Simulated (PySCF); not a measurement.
Gas-phase reaction: CH₃CHO (ethanal) + O = 2 HCHO (formaldehyde)

Computed with PySCF (xtb for GFN2) and rigid-rotor harmonic-oscillator thermochemistry at 1 bar. Table values come from the NASA 1993 polynomials. † marks an energy on the PBE0/def2-TZVP geometry and frequencies; other levels use their own. 6-31G* has spherical d functions here. Open shells (unrestricted): O (multiplicity 3, electronic degeneracy 9); the rest are closed-shell singlets. GFN2 has no spin-polarisation term. Spin-orbit splitting is ignored; it lowers the true energy and changes the entropy of O. The harmonic model lacks anharmonicity and excited electronic states, which grow with temperature; levels with a mode under 35 cm⁻¹ are left out. Internal rotation in CH₃CHO (ethanal) is treated as a harmonic vibration of one conformer, which makes the entropy rough.

log10 K (1 bar standard state):

| T (K) | table | BLYP/def2-TZVP† | GFN2-xTB | HF/6-31G* | PBE/def2-SVP | PBE0/def2-QZVP† |
|---|---|---|---|---|---|---|
| 600 | 26.7 | 29.6 | 53.1 | 8.4 | 29.4 | 25.3 |
| 1000 | 16.1 | 17.8 | 31.9 | 5.1 | 17.7 | 15.2 |
| 1600 | 10.0 | 11.1 | 19.9 | 3.1 | 11.0 | 9.4 |
| 1800 | 8.9 | 9.8 | 17.6 | 2.7 | 9.7 | 8.4 |
| 2500 | 6.3 | 6.9 | 12.6 | 1.8 | 6.8 | 5.9 |
Ten kJ in ΔG° is worth 0.87 decades in K at 600 K and 0.21 at 2500 K.
